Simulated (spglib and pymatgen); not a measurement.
## Sr₃Mn₂O₇: a form to analyse

The cell below is in an arbitrary setting: basis, origin, orientation and order of atoms are not standard.

```cif
data_Mn2O7Sr3
_chemical_formula_sum 'Mn2 O7 Sr3'
_space_group_name_H-M_alt 'P 1'
_space_group_IT_number 1
_cell_length_a 20.64638
_cell_length_b 3.88005
_cell_length_c 10.50390
_cell_angle_alpha 100.643
_cell_angle_beta 169.357
_cell_angle_gamma 79.168
loop_
_space_group_symop_operation_xyz
  'x, y, z'
loop_
_atom_site_label
_atom_site_type_symbol
_atom_site_fract_x
_atom_site_fract_y
_atom_site_fract_z
_atom_site_occupancy
Mn1 Mn 0.64089 0.57364 0.35759 1
Mn2 Mn 0.44627 0.76826 0.35759 1
O1 O 0.35096 0.86357 0.35759 1
O2 O 0.94781 0.76672 0.35759 1
O3 O 0.63935 0.07518 0.35759 1
O4 O 0.44781 0.26672 0.35759 1
O5 O 0.54358 0.67095 0.35759 1
O6 O 0.13935 0.57518 0.35759 1
O7 O 0.73620 0.47833 0.35759 1
Sr1 Sr 0.86061 0.35392 0.35759 1
Sr2 Sr 0.22655 0.98798 0.35759 1
Sr3 Sr 0.04358 0.17095 0.35759 1
```

Question: Find the space group, the conventional cell and the occupied Wyckoff positions.

Answer: Tetragonal, point group 4/mmm, Pearson symbol tI24; the primitive cell holds 12 atoms. Sites, in one of the equivalent choices of origin:

Space group I4/mmm (No. 139); a = b = 3.880 Å, c = 20.279 Å, α = β = γ = 90.00°

```
atom  site  symmetry       x       y       z
----  ----  --------  ------  ------  ------
Sr      2b     4/mmm  0.0000  0.0000  0.5000
Sr      4e       4mm  0.0000  0.0000  0.3170
Mn      4e       4mm  0.0000  0.0000  0.0973
O       8g      2mm.  0.0000  0.5000  0.0958
O       4e       4mm  0.0000  0.0000  0.1926
O       2a     4/mmm  0.0000  0.0000  0.0000
```

Coordinates from mp-19070 of the Materials Project (computed, not measured). By spglib and pymatgen, symprec 0.01 Å.
